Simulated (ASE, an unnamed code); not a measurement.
A thermal frame of Li (bcc), cell Li54, started from the crystal [in the CHGNet run: it stayed crystalline; mean temperature 414 K (target 420 K); density 0.54 g/cm³], from MD with the machine-learned potential CHGNet 0.3.0 in ASE at 420 K. Computed with PBE (plane waves, PAW; the unnamed code).

```json
{
  "plane_wave_cutoff": "420 eV",
  "k-points": "one point, (1/4, 1/4, 1/4)",
  "Fermi-Dirac width": "0.086 eV",
  "spin": "not polarised; no spin-orbit coupling"
}
```

A check of the k-sampling: on the last frame of the same run a denser mesh moved the PBE forces by 0.016 eV/Å rms, the static pressure by -0.02 GPa and the free energy by -10 meV/atom. CHGNet's forces on these frames are only 0.81 times the DFT ones, so the atoms are displaced more than DFT's own dynamics would at this temperature.

```xyz
54
Lattice="10.4538 0.0000 0.0000 0.0000 10.4538 0.0000 0.0000 0.0000 10.4538" Properties=species:S:1:pos:R:3 pbc="T T T"
Li    -0.2147     0.1845     0.4636
Li     1.8262     1.8710     2.1310
Li    -0.7526     0.3139     3.8923
Li     1.8466     1.9581     5.0975
Li    -0.1898     0.0244     7.1903
Li     1.5501     2.1674     8.7989
Li     0.0467     3.2776     0.7353
Li     1.4971     5.8850     2.2412
Li    -0.2556     3.3525     4.0460
Li     2.1709     5.1570     5.0999
Li    -0.1838     3.5660     6.9094
Li     1.1239     5.5090     9.4382
Li    -0.4590     7.4196     0.4843
Li     1.3101     8.9385     2.5326
Li    -0.5155     7.2817     3.7205
Li     1.2016     8.6441     5.1337
Li    -0.1737     7.0563     7.2398
Li     1.1942     8.9647     8.7270
Li     2.6596     0.0407     0.3423
Li     5.0696     1.8537     2.2832
Li     3.2089    -0.2630     3.9981
Li     4.9233     1.9251     5.4989
Li     3.0299    -0.1673     7.2318
Li     5.0762     1.6844     8.7417
Li     2.8792     3.5152     0.1915
Li     5.4650     5.0185     2.1088
Li     3.5511     3.9663     3.6301
Li     5.3212     5.2120     5.4876
Li     3.0608     3.4380     7.4541
Li     5.0513     5.1665     9.3445
Li     3.7087     7.2776     0.5062
Li     4.8302     9.2587     2.3942
Li     3.5097     7.1934     3.8056
Li     4.7854     8.6192     5.7317
Li     2.7909     7.1031     7.5943
Li     4.9059     8.5194     8.7451
Li     6.5340     0.3292     0.3201
Li     8.7333     1.8686     1.6413
Li     6.6304    -0.3414     4.4730
Li     8.0958     1.9992     5.5792
Li     6.7190     0.2118     7.4605
Li     8.7829     1.6773     8.7073
Li     6.5429     3.6212     0.2502
Li     8.8019     5.3396     1.8986
Li     6.8202     3.5188     3.5717
Li     8.6109     5.1431     5.0144
Li     6.8760     3.7420     7.7576
Li     8.5230     5.0569     9.2035
Li     7.1198     7.2574     0.7380
Li     8.2104     9.3662     2.2801
Li     6.5895     7.3280     3.9800
Li     8.6226     8.9026     5.5731
Li     7.2611     6.5987     7.1002
Li     8.3793     9.2047     9.4639
```

Give the forces on atoms 1, 5, 13, 15, 19, 22, 24, 25, 29, 30, 36, 38, 39, 41, 48, 54 (eV/Å), the static pressure (no kinetic part).


```json
[
 {"atom": "Li1", "Fx Fy Fz": "0.252 -0.107 -0.156"},
 {"atom": "Li5", "Fx Fy Fz": "0.017 0.272 -0.405"},
 {"atom": "Li13", "Fx Fy Fz": "0.255 0.142 -0.045"},
 {"atom": "Li15", "Fx Fy Fz": "-0.293 -0.144 -0.073"},
 {"atom": "Li19", "Fx Fy Fz": "0.477 -0.065 -0.226"},
 {"atom": "Li22", "Fx Fy Fz": "-0.051 0.014 0.027"},
 {"atom": "Li24", "Fx Fy Fz": "-0.430 0.185 0.270"},
 {"atom": "Li25", "Fx Fy Fz": "0.587 0.222 0.247"},
 {"atom": "Li29", "Fx Fy Fz": "0.418 0.535 -0.392"},
 {"atom": "Li30", "Fx Fy Fz": "-0.274 0.370 -0.335"},
 {"atom": "Li36", "Fx Fy Fz": "0.348 0.198 0.160"},
 {"atom": "Li38", "Fx Fy Fz": "-0.766 0.072 0.431"},
 {"atom": "Li39", "Fx Fy Fz": "-0.245 0.519 -0.206"},
 {"atom": "Li41", "Fx Fy Fz": "0.119 -0.353 -0.285"},
 {"atom": "Li48", "Fx Fy Fz": "0.368 0.198 0.346"},
 {"atom": "Li54", "Fx Fy Fz": "0.013 -0.175 -0.426"}
]
```
- static pressure (no kinetic part) = 0.19 GPa
